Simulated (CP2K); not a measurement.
CP2K 2026.2, DFT, PBE, Gaussian and plane waves, DZVP-MOLOPT bases, GTH-PBE potentials: SrCl2, supercell, atoms displaced (from the phase in space group 225, mp-23209) (Cl4Sr2), 6 atoms. Basis and mesh were picked for this test and aren't claimed converged.

| Property | Value |
|---|---|
| cell | 4.95, 9.90, 4.95 Å; 60, 60, 60° |
| distance to the nearest atom | 2.93 to 2.98 Å |
| task | scf |
| basis | Cl=DZVP-MOLOPT-SR-GTH-q7 Sr=DZVP-MOLOPT-SR-GTH-q10 |
| GLOBAL/RUN_TYPE | ENERGY_FORCE |
| GLOBAL/PRINT_LEVEL | LOW |
| QS/METHOD | GPW |
| QS/EPS_DEFAULT | 1e-12 |
| MGRID/CUTOFF | 400 Ry |
| MGRID/REL_CUTOFF | 50 Ry |
| SCF/SCF_GUESS | ATOMIC |
| SCF/EPS_SCF | 1e-06 |
| SCF/OUTER_SCF/EPS_SCF | 1e-06 |
| GLOBAL/PREFERRED_DIAG_LIBRARY | ELPA (default) |
| SCF/OT/N_HISTORY_VEC | 7 (default) |
| MGRID/NGRIDS | 4 (default) |
| basis functions | 80 |

One run each.

All on 2 ranks. Base settings, kept where nothing else is said: SCF/MAX_SCF = 25, SCF/OT/MINIMIZER = DIIS, SCF/OT/PRECONDITIONER = FULL_SINGLE_INVERSE, SCF/OUTER_SCF/MAX_SCF = 12, SCF/OT/PRECOND_SOLVER = DEFAULT (default), SCF/OT/ALGORITHM = STRICT (default). The settings tried:
- SCF/OT/MINIMIZER = SD
- SCF/OT/MINIMIZER = CG, SCF/OT/PRECONDITIONER = FULL_ALL
- SCF/OT/PRECONDITIONER = FULL_S_INVERSE
- SCF/OT/PRECOND_SOLVER = INVERSE_UPDATE
- SCF/OT/PRECONDITIONER = NONE
- the base settings
- SCF/OT/MINIMIZER = BROYDEN
- SCF/MAX_SCF = 10, SCF/OUTER_SCF/MAX_SCF = 30
- SCF/OT/MINIMIZER = SD, SCF/OT/PRECONDITIONER = FULL_ALL
- SCF/OT/PRECOND_SOLVER = INVERSE_CHOLESKY
- SCF/OT/PRECONDITIONER = FULL_ALL
- SCF/OT/MINIMIZER = BROYDEN, SCF/OT/PRECONDITIONER = FULL_ALL
- SCF/OT/ALGORITHM = IRAC

Which settings need the fewest SCF steps (line-search steps included), which the most, and do any fail to converge?

Fewest SCF steps (line-search steps included), with those close behind: SCF/MAX_SCF = 10, SCF/OUTER_SCF/MAX_SCF = 30 (27); SCF/OT/PRECONDITIONER = FULL_ALL (29). Most among those that reach the base run's result: SCF/OT/MINIMIZER = SD (101). No convergence: SCF/OT/PRECONDITIONER = FULL_S_INVERSE (not converged at OUTER_SCF/MAX_SCF = 12 with inner loops of up to 25 steps).

| setting | SCF steps (line-search steps included) | end |
|---|---|---|
| SCF/MAX_SCF = 10, SCF/OUTER_SCF/MAX_SCF = 30 | 27 | converged |
| SCF/OT/PRECONDITIONER = FULL_ALL | 29 | converged |
| the base settings | 34 | converged |
| SCF/OT/PRECOND_SOLVER = INVERSE_CHOLESKY | 34 | converged |
| SCF/OT/ALGORITHM = IRAC | 34 | converged |
| SCF/OT/PRECOND_SOLVER = INVERSE_UPDATE | 35 | converged |
| SCF/OT/MINIMIZER = BROYDEN, SCF/OT/PRECONDITIONER = FULL_ALL | 39 | converged |
| SCF/OT/MINIMIZER = BROYDEN | 43 | converged |
| SCF/OT/MINIMIZER = CG, SCF/OT/PRECONDITIONER = FULL_ALL | 54 | converged |
| SCF/OT/MINIMIZER = SD, SCF/OT/PRECONDITIONER = FULL_ALL | 64 | converged |
| SCF/OT/PRECONDITIONER = NONE | 64 | converged |
| SCF/OT/MINIMIZER = SD | 101 | converged |
| SCF/OT/PRECONDITIONER = FULL_S_INVERSE | 325 | not converged |

An iteration's cost differs between solvers, so these counts don't give the time.
